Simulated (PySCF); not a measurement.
Gas-phase reaction: 2 BO + Cl₂ = 2 BOCl

Energies from PySCF, thermal terms from the rigid-rotor harmonic-oscillator model, ideal gas at 1 bar. The comparison is the NASA 1993 polynomial table, which mixes measured and estimated data. After a fit of one offset per element over all species, the range-separated, M06-2X, PBE0/def2-QZVP and CCSD(T)/def2-TZVPP enthalpies, where run, lie to one side of the table for BO (+18 kJ/mol), BOCl (-56 kJ/mol): a fault of the table's entry, another state or a shared error of the levels is possible; this was not checked at source. † marks an energy on the PBE0/def2-TZVP geometry and frequencies; other levels use their own. MP2 and CCSD(T) freeze the core. Open shells (unrestricted): BO (multiplicity 2); the rest are closed-shell singlets. For this reaction the table lies outside the span of B3LYP, CCSD(T), M06-2X, MP2, PBE0, r2SCAN, ωB97M-V, ωB97X-V in their largest bases here; which side is off was not settled. MP2 isn't extrapolated to the basis-set limit. CCSD(T) isn't extrapolated to the basis-set limit. The table's entry may be an old estimate for BO, BOCl (not checked at source).

```csv
level,"ΔH°(298 K), kJ"
table,-632.6
CCSD(T)/def2-TZVPP†,___
M06-2X/def2-TZVP†,-747.1
MP2/def2-SVP†,___
MP2/def2-TZVPP†,___
PBE0/def2-QZVP†,-757.5
PBE0/def2-SVP†,-795.1
PBE0/def2-TZVP,___
```

**Question.** Fill in the missing entries.

**Answer.** 
- CCSD(T)/def2-TZVPP†, ΔH°(298 K), kJ: -760.1
- MP2/def2-SVP†, ΔH°(298 K), kJ: -811.8
- MP2/def2-TZVPP†, ΔH°(298 K), kJ: -784.9
- PBE0/def2-TZVP, ΔH°(298 K), kJ: -762.6
